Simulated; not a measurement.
Convergence series on TePb (Fm-3m, 2 atoms in the cell)

```
CELL_PARAMETERS angstrom
      0.00000     3.20188     3.20188
      3.20188     0.00000     3.20188
      3.20188     3.20188     0.00000
ATOMIC_POSITIONS crystal
  Te 0.00000 0.00000 0.00000
  Pb 0.50000 0.50000 0.50000
```

Method: HSE06, PAW files made with PBE (plane waves).

The starting cell comes from a database of computed structures (which also holds hypothetical and non-ambient phases and stackings), without a prior relaxation at this level. Its lattice was rescaled by a random factor within 2.5 % of one. Spin-orbit coupling is off. The program's pressure includes its estimate of the finite-basis (Pulay) stress. A gap is left out here, as mesh or smearing make it unsure.

Held fixed: basis.ecutwfc = 420 eV; hamiltonian.xc = hse06; hamiltonian.pseudopotentials = {kind: paw} (an earlier, softer set of the program's PAW files); scf.occupations.method = gaussian; scf.occupations.width = 0.02 eV.

ΔF is the free energy per atom less that of the last row (6 6 6).

The series runs over kpoints.mp_grid.grid = 2 2 2; 3 3 3; 4 4 4; 5 5 5; 6 6 6.

From which setting on does the energy stay within 10 meV/atom of the last one?

From kpoints.mp_grid.grid = 4 4 4 on; the one before it is off by 24 meV/atom.

```tsv
kpoints.mp_grid.grid	ΔF (meV/atom)	pressure (GPa)	gap on the mesh (eV)	k-points	iterations	rough core time (s)
2 2 2	844.9	10.52	1.176	3	13	10
3 3 3	-23.5	2.50	–	4	13	20
4 4 4	4.3	2.55	1.053	8	14	40
5 5 5	0.09	2.54	–	10	13	80
6 6 6	0.00	2.53	1.049	16	14	100
```

Gaps are taken between levels on the mesh.

Keys are those of the program.
